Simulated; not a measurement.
# C on Al(100): change of the work function, part 2 of 2

How does C on the hollow site change the work function of Al(100) as the layer fills?

Plane-wave DFT, LDA, built-in PAW.

So far, work function, upper face (eV): step 2 (the clean slab) 4.49; step 3 (37 atoms, coverage 0.111 ML, cell 3x3) 4.37; step 4 (17 atoms, coverage 0.25 ML, cell 2x2) 4.22; step 5 (18 atoms, coverage 0.5 ML, cell 2x2) 3.86.

In doubt: Bader basins on short bonds can need a finer grid (step 6), which would bear on Bader charges.

## 6. The covered slab, k-mesh 10×10×1, coverage 1 ML

System of this step: Al4C (C/Al(100)). The cell holds 5 atoms: 4 Al and 1 C. Its edges and angles: a = 2.864 Å, b = 2.864 Å, c = 24.617 Å, α = 90.0°, β = 90.0°, γ = 90.0°. Vacuum lies along c.

The input, input.yaml:

```yaml
crystal:
  lattice:
    - [2.8637824638, 0.0, 0.0]
    - [0.0, 2.8637824638, 0.0]
    - [0.0, 0.0, 24.6169415855]
  atoms:
    - { symbol: Al, position: [0.5, 0.5, 0.365601875] }
    - { symbol: Al, position: [0.0, 0.0, 0.4478622968] }
    - { symbol: Al, position: [0.5, 0.5, 0.5317763165] }
    - { symbol: Al, position: [0.0, 0.0, 0.6140869097] }
    - { symbol: C, position: [0.5, 0.5, 0.634398125] }
kpoints:
  mp_grid: { grid: [10, 10, 1] }
hamiltonian:
  xc: lda
scf:
  occupations: { method: fermi_dirac, width: 0.1 }
  convergence: { dr2_threshold: 1.0e-08 }
efield:
  axis: 3
  dipole_correction: true
  ramp_position: 0.97
  ramp_width: 0.06
relax:
  f_tol: 0.02
  max_steps: 60
  constraints: [{ sites: [0, 1] }]
output:
  bader: true
  write_potential: true
  write_density: true
  volumetric_format: npy
```

Launch:

```bash
$ dft run input.yaml --threads 4 --pin off --max-ram 6144MiB --backend cpu --events-out ev --progress --plain --runs-dir out
```

It took 19 s on 4 threads of Arm Neoverse V1, shared host; peak memory 0.39 GiB; 75 s of CPU time.

The steps of the relaxation:

```csv
step,energy less that of the first step (eV),largest force component (eV/Å)
1,0.0000,2.6064
2,-0.5551,2.3854
3,-1.0288,1.0901
4,-1.1225,0.5750
5,-1.1680,0.2475
6,-1.1706,0.0138
```

The run keeps the 8 symmetry operations that it works with, so distortions that break them were not tested.

The atoms that moved most (Å):

```csv
atom,dx,dy,dz,length
C5,0.000,0.000,-0.741,0.741
Al3,0.000,0.000,-0.186,0.186
Al4,0.000,0.000,-0.126,0.126
```

Final coordinates:

```xyz
5
Lattice="2.8638 0.0000 0.0000 0.0000 2.8638 0.0000 0.0000 0.0000 24.6169" Properties=species:S:1:pos:R:3
Al    1.4319    1.4319    9.0000
Al    0.0000    0.0000   11.0250
Al    1.4319    1.4319   12.9051
Al    0.0000    0.0000   14.9914
C     1.4319    1.4319   14.8758
```

Running mean over 2.025 Å of the planar mean; the ramp of the sawtooth is left out. Electron's electrostatic potential energy less the Fermi level against z:

```csv
z (Å),electron's electrostatic potential energy less the Fermi level (eV)
4,4.24
5,4.24
6,4.19
7,3.48
8,-0.542
9,-4.26
10,-4.71
11,-4.96
12,-5.35
13,-4.80
14,-6.74
15,-7.69
16,-2.05
17,2.86
18,3.38
19,3.41
20,3.41
21,3.41
```

The relaxation took 6 steps and lowered the energy by 1.2 eV; the largest force on the free atoms ends at 0.014 eV/Å.

The covered face has 3.41 eV, -1.08 eV against the clean one; the bare back face has moved by -0.25 eV, a measure of how thin the slab is. The added atoms end 0.1 Å under the highest substrate atom on average, so this is no overlayer any more.

## 7. Work function against coverage

This step: plane-wave DFT, LDA, built-in PAW; work function against coverage.

The runs are now put side by side.

Numbers from this step:

```yaml
work_function_of_the_clean_face: 4.490 eV
largest_change_of_the_work_function: -1.076 eV
```

The work function of the covered face by coverage:

```csv
coverage (adsorbates/nm²),work function of the covered face (eV)
0.00,4.49
1.35,4.37
3.05,4.22
6.10,3.86
12.19,3.41
```

The dipole per adsorbate comes from the change of the cell's dipole. Coverage, by row:

```csv
coverage (1/nm²),coverage (ML),work function (eV),change (eV),"dipole per adsorbate, positive end outwards (debye)",mean height of the added atoms over the highest substrate atom (Å)
1.355,0.1111,4.374,-0.1157,0.184,-0.01879
3.048,0.25,4.221,-0.2688,0.171,-0.03745
6.097,0.5,3.861,-0.6288,0.195,0.2638
12.19,1,3.414,-1.076,0.181,-0.1155
```

## 8. The slab at 0.25 ML, atoms frozen

This step: plane-wave DFT, LDA, built-in PAW.

System of this step: Al16C (C/Al(100)). The cell holds 17 atoms: 16 Al and 1 C. Its edges and angles: a = 5.728 Å, b = 5.728 Å, c = 24.617 Å, α = 90.0°, β = 90.0°, γ = 90.0°. Vacuum lies along c.

To see where the charge goes, the covered slab, the bare substrate and the adsorbate layer are each run at the same frozen positions and on the same grid.

The input, input.yaml:

```yaml
crystal:
  lattice:
    - [5.7275649276, 0.0, 0.0]
    - [0.0, 5.7275649276, 0.0]
    - [0.0, 0.0, 24.6169415855]
  atoms:
    - { symbol: Al, position: [0.25, 0.25, 0.365601875] }
    - { symbol: Al, position: [0.0, 0.0, 0.4478622968] }
    - { symbol: Al, position: [0.25, 0.25, 0.5288953726] }
    - { symbol: Al, position: [-0.0067457167, -0.0067457167, 0.6138954409] }
    - { symbol: Al, position: [0.25, 0.75, 0.365601875] }
    - { symbol: Al, position: [0.0, 0.5, 0.4478622968] }
    - { symbol: Al, position: [0.25, 0.75, 0.5285304771] }
    - { symbol: Al, position: [-0.0067457167, 0.5067457167, 0.6138954409] }
    - { symbol: Al, position: [0.75, 0.25, 0.365601875] }
    - { symbol: Al, position: [0.5, 0.0, 0.4478622968] }
    - { symbol: Al, position: [0.75, 0.25, 0.5285304771] }
    - { symbol: Al, position: [0.5067457167, -0.0067457167, 0.6138954409] }
    - { symbol: Al, position: [0.75, 0.75, 0.365601875] }
    - { symbol: Al, position: [0.5, 0.5, 0.4478622968] }
    - { symbol: Al, position: [0.75, 0.75, 0.5285638082] }
    - { symbol: Al, position: [0.5067457167, 0.5067457167, 0.6138954409] }
    - { symbol: C, position: [0.25, 0.25, 0.6123740376] }
kpoints:
  mp_grid: { grid: [5, 5, 1] }
hamiltonian:
  xc: lda
scf:
  occupations: { method: fermi_dirac, width: 0.1 }
  convergence: { dr2_threshold: 1.0e-08 }
efield:
  axis: 3
  dipole_correction: true
  ramp_position: 0.97
  ramp_width: 0.06
output:
  write_potential: true
  write_density: true
  volumetric_format: npy
```

Elapsed: 7.6 s, on 4 threads; peak memory 1 GiB.

Numbers from this step:

```
energy at zero smearing        : -8443.2505 eV
work function, upper face      : 4.221 eV
work function, lower face      : 4.418 eV
dipole along the normal        : 0.03583 e·Å
step between the vacuum levels : -0.1976 eV
```

The work function of the upper face is 4.22 eV.

## 9. The substrate of the 0.25 ML cell alone

System of this step: C/Al(100), substrate alone, atoms held. The cell holds 16 atoms: 16 Al. Its edges and angles: a = 5.728 Å, b = 5.728 Å, c = 24.617 Å, α = 90.0°, β = 90.0°, γ = 90.0°. Vacuum lies along c.

The second part, atoms unmoved.

input.yaml, as its differences from that of step 8:

```diff
@@ -22,3 +22,2 @@
     - { symbol: Al, position: [0.5067457167, 0.5067457167, 0.6138954409] }
-    - { symbol: C, position: [0.25, 0.25, 0.6123740376] }
 kpoints:
```

Wall time 6.2 s (4 threads); peak memory 0.99 GiB.

This step gave:

* energy at zero smearing: -8201.0693 eV
* work function, upper face: 4.475 eV
* work function, lower face: 4.500 eV
* dipole along the normal: 0.004562 e·Å
* step between the vacuum levels: -0.02517 eV

The work function of the upper face is 4.47 eV.

## 10. The adsorbate layer of the 0.25 ML cell alone

System of this step: C/Al(100), adsorbate layer alone, atoms held. The cell holds 1 atom: 1 C. Cell: a = 5.728 Å, b = 5.728 Å, c = 24.617 Å, α = 90.0°, β = 90.0°, γ = 90.0°. Vacuum lies along c.

The third part; a free layer of atoms may carry a moment, so spin is on.

input.yaml, the sections that differ from step 9:

```yaml
crystal:
  lattice:
    - [5.7275649276, 0.0, 0.0]
    - [0.0, 5.7275649276, 0.0]
    - [0.0, 0.0, 24.6169415855]
  atoms:
    - { symbol: C, position: [0.25, 0.25, 0.6123740376], spin: 1.0 }
magnetization:
  spin_polarized: true
# kpoints, hamiltonian, scf, efield, output: as in step 9
```

Wall time 5 s (4 threads); peak memory 0.71 GiB.

This step gave:

```
energy at zero smearing   : -234.1374 eV
total moment              : 2.000 μB
site moments              : 1.982 μB
work function, upper face : 6.120 eV
dipole along the normal   : 2.35e-6 e·Å
```

Site moment by atom:

```csv
atom,site moment (μB)
C1,1.98
```

The free layer carries a moment of 2.0 μB a cell.

## 11. Density difference at 0.25 ML

This step: plane-wave DFT, LDA, built-in PAW; density difference on adsorption.

The densities of the parts are taken from that of the whole and averaged over planes; the first moment of what is left gives the step in the potential.

Numbers from this step:

```
largest charge moved                 : 0.003316 e/Å²
potential step from the moved charge : -0.1723 eV
```

The electron density difference oscillates, so the rows of the table below give means over windows of 2.32 Å about each position, cut where the curve ends. Its maxima inside the range that stand out by 2 % of the span (Å: e/Å³): 8.5: 4.4e-4, 10.8: 0.00139, 12.7: 0.00232, 15.2: 0.00883. Its minima: 9.7: -0.00107, 11.8: -0.00165, 13.7: -0.00305, 16.3: -0.00331.

Planar mean, whole system less its parts. Electron density difference against z; means over each step:

z (Å), electron density difference (e/Å³) and a bar from the least value:
```
     3.48    0.00000 ############
     5.80   -0.00002 ############
     8.12    0.00007 #############
    10.44    0.00001 ############
    12.76   -0.00053 #####
    15.08    0.00143 ##############################
    17.40   -0.00096 
    19.72    0.00000 ############
    22.04    0.00000 ############
```

The electrons moved below z oscillates, so the rows of the table below give means over windows of 1 Å about each position, cut where the curve ends. Its maxima inside the range that stand out by 2 % of the span (Å: e/Å²): 8.9: 2.1e-4, 11.2: 3.5e-4, 13.1: 7.0e-4, 15.7: 0.00332. Its minima: 7.7: -1.2e-4, 10.1: -6.2e-4, 12.2: -6.3e-4, 14.6: -0.00232.

Planar mean, whole system less its parts. Electrons moved below z against z; means over each step:

z (Å), electrons moved below z (e/Å²) and a bar from the least value:
```
        4    0.00000 ##########
        5    0.00000 ##########
        6   -0.00001 ##########
        7   -0.00006 ##########
        8   -0.00006 ##########
        9    0.00012 ###########
       10   -0.00047 #######
       11    0.00010 ###########
       12   -0.00036 ########
       13    0.00035 #############
       14   -0.00136 
       15   -0.00036 ########
       16    0.00254 ##############################
       17    0.00050 ##############
       18    0.00003 ###########
       19    0.00000 ##########
       20    0.00000 ##########
```

## 12. Outcome

```json
{
  "work function of the clean face": "4.49 eV",
  "work function at 0.11 ML": "4.37 eV",
  "work function at 0.25 ML": "4.22 eV",
  "work function at 0.5 ML": "3.86 eV",
  "work function at 1 ML": "3.41 eV",
  "dipole per adsorbate at 0.11 ML, positive end outwards": "0.18 D",
  "step of the potential from the moved charge at 0.25 ML, upper less lower side, atoms held": "-0.172 eV"
}
```

At the lowest coverage C changes the work function of Al(100) by under 0.15 eV, within the error of so thin a slab; the largest change, -1.08 eV, comes at higher coverage. At some coverage the adsorbate ends level with or under the highest substrate atom. The slab has 4 layers, at the tabulated experimental lattice constant, one starting site was run, and quantum-size effects of a slab this thin can reach one or two tenths of an eV.

[Logs are printed without paths, hosts, clocks, repeated set-up lines and the standing remarks that a program may print on its own settings, such as how far it seeks lower states.]

[Hosts, paths, dates, database ids (printed as entryN), source tags and the programs' standing remarks are cut or masked in the printed files.]

[Maps of the electrostatic potential energy from the program leave out the sawtooth potential of an applied field or a dipole correction, so their vacuum need not be flat; planar profiles and work functions include it.]
